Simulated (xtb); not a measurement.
H2I2Si, charge +1, doublet, at the geometry of the source list (a state made from the parent by changing its charge; the spin is typed, not shown lowest). Base run: GFN2-xTB run with xtb.

Geometry (Å):
```xyz
5

Si    -0.0039    -0.2658     0.0055
I      2.0155     1.1341     0.0051
I     -1.9811     1.1920    -0.0534
H     -0.0329    -1.0043     1.2514
H      0.0024    -1.0560    -1.2086
```
Charge +1, spin multiplicity 2.
All else is at xtb's defaults.
Base energy -9.92821 Eh.

The base run was repeated with changes; each row names its change, and settings that it needs were set with it.

```csv
change,ΔE vs base (mEh),G_solv (kcal/mol),SCF cycles
base,0.000,-,27
acc = 30,0.000,-,23
alpb = dmso,-84.387,-55.19,21
gbsa = methanol,-86.829,-56.85,21
etemp = 5000,-33.658,-,16
```

ALPB and GBSA are two models with their own fitted parameters for each solvent, which aren't always the measured dielectric constant.
